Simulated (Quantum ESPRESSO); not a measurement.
Worked example: self-consistent single point of BAs (F-43m, 2 atoms in the cell) in Quantum ESPRESSO

Method: PBE, PSlibrary PAW (PBE) pseudopotentials (plane waves; Quantum ESPRESSO 7.5).

The input file:

```fortran
&control
  calculation = 'scf',
  prefix = 'pwscf',
  outdir = './work',
  pseudo_dir = './',
  tprnfor = .true.,
  tstress = .true.,
/
&system
  ibrav = 0,
  nat = 2,
  ntyp = 2,
  ecutwfc = 50,
  ecutrho = 350,
  occupations = 'fixed',
  nbnd = 12,
/
&electrons
  conv_thr = 1.0d-10,
  mixing_beta = 0.7,
/
ATOMIC_SPECIES
B     10.8100  B.pbe-n-kjpaw_psl.1.0.0.UPF
As    74.9216  As.pbe-n-kjpaw_psl.1.0.0.UPF
ATOMIC_POSITIONS crystal
B     0.250000000    0.250000000    0.250000000
As    0.000000000    0.000000000    0.000000000
K_POINTS automatic
6 6 6  0 0 0
CELL_PARAMETERS angstrom
   0.000000000     2.398059000     2.398059000
   2.398059000     0.000000000     2.398059000
   2.398059000     2.398059000     0.000000000
```

Log, with long lists cut:

```
     Message from routine setup:
     using ibrav=0 with symmetry is DISCOURAGED, use correct ibrav instead
     G-vector sticks info
     --------------------
     sticks:   dense  smooth     PW     G-vecs:    dense   smooth      PW
     Sum        1003     571    187                20539     8873    1591

     bravais-lattice index     =            0
     lattice parameter (alat)  =       6.4088  a.u.
     unit-cell volume          =     186.1256 (a.u.)^3
     number of atoms/cell      =            2
     number of atomic types    =            2
     number of electrons       =         8.00
     number of Kohn-Sham states=           12
     kinetic-energy cutoff     =      50.0000  Ry
     charge density cutoff     =     350.0000  Ry
     scf convergence threshold =      1.0E-10
     mixing beta               =       0.7000
     number of iterations used =            8  plain     mixing
     Exchange-correlation= SLA  PW   PBX  PBC
                           (   1   4   3   4   0   0   0)

     crystal axes: (cart. coord. in units of alat)
               a(1) = (   0.000000   0.707107   0.707107 )
               a(2) = (   0.707107   0.000000   0.707107 )
               a(3) = (   0.707107   0.707107   0.000000 )

     reciprocal axes: (cart. coord. in units 2 pi/alat)
               b(1) = ( -0.707107  0.707107  0.707107 )
               b(2) = (  0.707107 -0.707107  0.707107 )
               b(3) = (  0.707107  0.707107 -0.707107 )

     ./B.pbe-n-kjpaw_psl.1.0.0.UPF
     Pseudo is Projector augmented-wave + core cor, Zval =  3.0
     Shape of augmentation charge: PSQ
     Using radial grid of 1059 points,  4 beta functions with:
     Q(r) pseudized with 0 coefficients

     ./As.pbe-n-kjpaw_psl.1.0.0.UPF
     Pseudo is Projector augmented-wave + core cor, Zval =  5.0
     Shape of augmentation charge: PSQ
     Using radial grid of 1209 points,  4 beta functions with:
     Q(r) pseudized with 0 coefficients

     atomic species   valence    mass     pseudopotential
     B                 3.00    10.81000     B ( 1.00)
     As                5.00    74.92160     As( 1.00)

     24 Sym. Ops. (no inversion) found

   Cartesian axes

     site n.     atom                  positions (alat units)
         1        B      tau(   1) = (   0.3535534   0.3535534   0.3535534  )
         2        As     tau(   2) = (   0.0000000   0.0000000   0.0000000  )

     number of k points=    16
                       cart. coord. in units 2pi/alat
        k(    1) = (   0.0000000   0.0000000   0.0000000), wk =   0.0092593
        k(    2) = (   0.1178511   0.1178511  -0.1178511), wk =   0.0740741
        k(    3) = (   0.2357023   0.2357023  -0.2357023), wk =   0.0740741
   [... 13 lines left out ...]

     Dense  grid:    20539 G-vectors     FFT dimensions: (  40,  40,  40)

     Smooth grid:     8873 G-vectors     FFT dimensions: (  30,  30,  30)

     Initial potential from superposition of free atoms

     starting charge       7.9995, renormalised to       8.0000

     Self-consistent Calculation

     iteration #  1     ecut=    50.00 Ry     beta= 0.70
     Davidson diagonalization with overlap
     ethr =  1.00E-02,  avg # of iterations =  6.0

     total energy              =    -187.40893642 Ry
     estimated scf accuracy    <       0.15105091 Ry

     iteration #  2     ecut=    50.00 Ry     beta= 0.70
     Davidson diagonalization with overlap
     ethr =  1.89E-03,  avg # of iterations =  1.5

     total energy              =    -187.44184034 Ry
     estimated scf accuracy    <       0.04670108 Ry

     iteration #  3     ecut=    50.00 Ry     beta= 0.70
     Davidson diagonalization with overlap
     ethr =  5.84E-04,  avg # of iterations =  1.0

     total energy              =    -187.45166851 Ry
     estimated scf accuracy    <       0.00072545 Ry

   [... 2 blocks of this kind left out ...]

     iteration #  6     ecut=    50.00 Ry     beta= 0.70
     Davidson diagonalization with overlap
     ethr =  2.25E-09,  avg # of iterations =  2.0

     total energy              =    -187.45174856 Ry
     estimated scf accuracy    <          4.7E-09 Ry

     iteration #  7     ecut=    50.00 Ry     beta= 0.70
     Davidson diagonalization with overlap
     ethr =  5.92E-11,  avg # of iterations =  2.0

     End of self-consistent calculation

          k = 0.0000 0.0000 0.0000 (  1139 PWs)   bands (ev):

    -6.7969   8.4892   8.4892   8.4892  11.7755  11.7755  11.7755  13.1202
    18.1895  21.5908  21.5909  23.1458

          k = 0.1179 0.1179-0.1179 (  1104 PWs)   bands (ev):

    -6.3496   5.5491   7.8209   7.8209  11.7722  12.6577  12.6577  15.1601
    19.5752  19.9250  19.9250  22.3177

   [... 14 blocks of this kind left out ...]

     highest occupied, lowest unoccupied level (ev):     8.4892    9.7706

!    total energy              =    -187.45174856 Ry
     estimated scf accuracy    <          4.1E-11 Ry

     The total energy is the sum of the following terms:
     one-electron contribution =       6.90767328 Ry
     hartree contribution      =       1.25528411 Ry
     xc contribution           =     -14.46479299 Ry
     ewald contribution        =     -19.85396127 Ry
     one-center paw contrib.   =    -161.29595169 Ry

     convergence has been achieved in   7 iterations

     Forces acting on atoms (cartesian axes, Ry/au):

     atom    1 type  1   force =     0.00000000    0.00000000   -0.00000000
     atom    2 type  2   force =     0.00000000    0.00000000    0.00000000

     Total force =     0.000000     Total SCF correction =     0.000000

          total   stress  (Ry/bohr**3)                   (kbar)     P=       19.39
   0.00013183   0.00000000   0.00000000           19.39        0.00        0.00
   0.00000000   0.00013183  -0.00000000            0.00       19.39       -0.00
   0.00000000  -0.00000000   0.00013183            0.00       -0.00       19.39

   JOB DONE.
```

The run converged in 7 iterations.

The starting cell comes from a database of computed structures (which also holds hypothetical and non-ambient phases and stackings), without a prior relaxation at this level. Its lattice was rescaled by a random factor within 2.5 % of one.
